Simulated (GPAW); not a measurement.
**Magnetic state of SrFe2Se2 from several starts**

Aim: find out whether SrFe2Se2 carries moments, and which collinear order costs least.

Method: LDA; plane waves with GPAW's PAW setups, scalar-relativistic, in GPAW 26.7.0.

Report form: the programs' logs are mostly left out.

### Step 1. The starting structure

Symmetry: P-3m1, No. 164, trigonal system. Conventional cell: a = 4.151 Å, b = 4.151 Å, c = 6.873 Å, α = 90.00°, β = 90.00°, γ = 120.00°. Nearest to Sr lie 6 Se at 2.96 Å. Nearest to Fe lie 4 Se at 2.54 Å. Nearest to Se lie 4 Fe at 2.54 Å and 3 Sr at 2.96 Å. invented: CaCu2S2 (P-3m1) with Se for S, Sr for Ca, Fe for Cu. Farther neighbours and most contacts between anions are not listed.

The cell is a made-up one and need not be a known phase.

### Step 2. Run 1 (ferro ++)

The parallel start comes first: it fits the smallest cell, keeps the most symmetry and shows whether parallel moments form.

Contents of order1.py:

```python
import json
import numpy as np
from ase import Atoms
from ase.parallel import paropen, parprint
from gpaw import GPAW

atoms = Atoms(['Sr', 'Fe', 'Fe', 'Se', 'Se'],
    cell=[[4.151336, 0.0, 0.0],
         [-2.075668, 3.595163, 0.0],
         [0.0, 0.0, 6.872885]],
    scaled_positions=[[0.0, 0.0, 0.0],
         [0.33333333, 0.66666667, 0.37649],
         [0.66666667, 0.33333333, 0.62351],
         [0.33333333, 0.66666667, 0.7463],
         [0.66666667, 0.33333333, 0.2537]],
    pbc=True,
    magmoms=[0.0, 4.0, 4.0, 0.0, 0.0])
atoms.calc = GPAW(mode={'name': 'pw', 'ecut': 550},
    xc='LDA',
    kpts={'size': (6, 6, 6), 'gamma': True},
    occupations={'name': 'fermi-dirac', 'width': 0.05},
    convergence={'density': 1e-05, 'energy': 1e-05},
    maxiter=200,
    symmetry={'tolerance': 1e-4},
    txt='order1.txt')
e = atoms.get_potential_energy(force_consistent=True)
res = {'free_energy': e, 'energy_sigma0': atoms.get_potential_energy(), 'fermi_energy': atoms.calc.get_fermi_level()}
res['moments'] = atoms.get_magnetic_moments().tolist()
res['total'] = atoms.get_magnetic_moment()
parprint('site moments (muB):', np.round(res['moments'], 3))
parprint(f"total moment: {res['total']:.3f} muB")
parprint(f'free energy: {e:.6f} eV')
atoms.calc.write('order1.gpw')
with paropen('results.json', 'w') as f:
    json.dump(res, f)
```

Launch:

```console
> OMP_NUM_THREADS=1 mpirun -n 2 gpaw python order1.py > order1.log
```

The job ended after 2.3 min (2 MPI ranks of Arm Neoverse N1, shared host; peak memory 0.54 GiB; 4.6 min of CPU time).

Spin moment in the augmentation sphere by atom:

```
atom  spin moment in the augmentation sphere (μB)
 Sr1                                        -0.01
 Fe2                                         2.76
 Fe3                                         2.76
 Se4                                         0.07
 Se5                                         0.07
```

This step gave:

* magnetization: 6.003 μB
* final state: ferromagnetic

After 14 cycles the largest moment stands at 2.76 μB.

### Step 3. Order 2, typed as antiferro +-

An opposed order shows whether the pairs that it reverses prefer unlike signs.

order2.py is the script of step 2 with these lines changed:

```diff
@@ -16,3 +16,3 @@
     pbc=True,
-    magmoms=[0.0, 4.0, 4.0, 0.0, 0.0])
+    magmoms=[0.0, 4.0, -4.0, 0.0, 0.0])
 atoms.calc = GPAW(mode={'name': 'pw', 'ecut': 550},
@@ -24,3 +24,3 @@
     symmetry={'tolerance': 1e-4},
-    txt='order1.txt')
+    txt='order2.txt')
 e = atoms.get_potential_energy(force_consistent=True)
@@ -32,3 +32,3 @@
 parprint(f'free energy: {e:.6f} eV')
-atoms.calc.write('order1.gpw')
+atoms.calc.write('order2.gpw')
 with paropen('results.json', 'w') as f:
```

Launch:

```console
> OMP_NUM_THREADS=1 mpirun -n 2 gpaw python order2.py > order2.log
```

Run time: 2.2 min. Hardware: 2 MPI ranks; peak memory 0.52 GiB.

Spin moment in the augmentation sphere by atom:

```
atom  spin moment in the augmentation sphere (μB)
 Sr1                                         0.00
 Fe2                                         2.39
 Fe3                                        -2.39
 Se4                                        -0.02
 Se5                                         0.02
```

Read from the output:

* magnetization: 0 μB
* final state: antiferromagnetic

It lies 214 meV a seeded atom over the first start, and its largest moment is 2.39 μB against 2.76 μB.

### Step 4. Order 3, typed as no spin polarisation

A run without seeds gives the energy of the state without moments.

nospin.py is the script of step 3 with these lines changed:

```diff
@@ -15,4 +15,3 @@
          [0.66666667, 0.33333333, 0.2537]],
-    pbc=True,
-    magmoms=[0.0, 4.0, -4.0, 0.0, 0.0])
+    pbc=True)
 atoms.calc = GPAW(mode={'name': 'pw', 'ecut': 550},
@@ -24,11 +23,7 @@
     symmetry={'tolerance': 1e-4},
-    txt='order2.txt')
+    txt='nospin.txt')
 e = atoms.get_potential_energy(force_consistent=True)
 res = {'free_energy': e, 'energy_sigma0': atoms.get_potential_energy(), 'fermi_energy': atoms.calc.get_fermi_level()}
-res['moments'] = atoms.get_magnetic_moments().tolist()
-res['total'] = atoms.get_magnetic_moment()
-parprint('site moments (muB):', np.round(res['moments'], 3))
-parprint(f"total moment: {res['total']:.3f} muB")
 parprint(f'free energy: {e:.6f} eV')
-atoms.calc.write('order2.gpw')
+atoms.calc.write('nospin.gpw')
 with paropen('results.json', 'w') as f:
```

Launch:

```console
> OMP_NUM_THREADS=1 mpirun -n 2 gpaw python nospin.py > nospin.log
```

Wall time 66 s (2 MPI ranks); peak memory 0.45 GiB; 2.2 min of CPU time.

This step gave:

| Quantity | Value |
| --- | --- |
| final state | non-magnetic (no spin polarisation) |

It lies 603 meV a seeded atom over the first start.

### Step 5. Ranking

These are free energies at a smearing of 0.05 eV, so its entropy term is in the differences. They are divided by the number of seeded atoms, so that cells of unlike size compare.

Orders:

```csv
start,final state,typed order kept,energy over the lowest (meV a seeded atom),largest site moment (μB),net moment (μB a primitive cell),mesh matched,CPU time (s)
ferro ++,ferromagnetic,yes,0,2.755,6.003,yes,279
antiferro +-,antiferromagnetic,yes,213.9,2.392,0,yes,261.3
no spin polarisation,non-magnetic,-,603.2,0,0,yes,131.4
```

### Step 6. Results

| Property | Result |
| --- | --- |
| lowest state found | ferromagnetic (typed ferro ++) |
| largest site moment | 2.76 μB |
| next state | antiferromagnetic, 214 meV a seeded atom higher |
| energy gained by spin polarisation | 603 meV a seeded atom |

The lowest state found is ferromagnetic, reached from the start ferro ++, with moments up to 2.76 μB. The next state costs 214 meV a seeded atom. This is the lowest of 3 finished starts, no proof of the ground state.

[Logs and program files are shortened in this print: banners, set-up blocks, solver, clock and traceback lines can be left out without a mark of their own.]

[Logs are printed without paths, hosts, clocks, repeated set-up lines and the standing remarks that a program may print on its own settings, such as how far it seeks lower states.]

[Hosts, paths, dates, database ids (printed as entryN), source tags and the programs' standing remarks are cut or masked in the printed files.]

[Where a cell is said to come from a database of computed structures, the database is the Materials Project.]
